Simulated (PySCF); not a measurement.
Gas-phase reaction: 2 BHCl2 ⇌ 2 BCl + Cl2 + H2

Energies from PySCF (xtb for GFN2), thermal terms from the rigid-rotor harmonic-oscillator model, ideal gas at 1 bar. † marks an energy on the PBE0/def2-TZVP geometry and frequencies; other levels use their own. All species are closed-shell singlets. The harmonic model lacks anharmonicity and excited electronic states, which grow with temperature; levels with a mode under 35 cm⁻¹ are left out.

ΔH° and ΔS° at 298 K: BLYP/def2-TZVP† 833 kJ, 244 J/K; GFN2-xTB 862 kJ, 239 J/K; M06-2X/def2-TZVP† 887 kJ, 244 J/K.

With the heat capacities included, give log10 K (1 bar) at 500, 600, 1000, 1400, 1800 K from BLYP/def2-TZVP†, GFN2-xTB, M06-2X/def2-TZVP†.


```tsv
T (K)	BLYP/def2-TZVP†	GFN2-xTB	M06-2X/def2-TZVP†
500	-74.2	-77.5	-79.8
600	-59.6	-62.5	-64.3
1000	-30.4	-32.4	-33.3
1400	-18.0	-19.5	-20.0
1800	-11.1	-12.5	-12.6
```
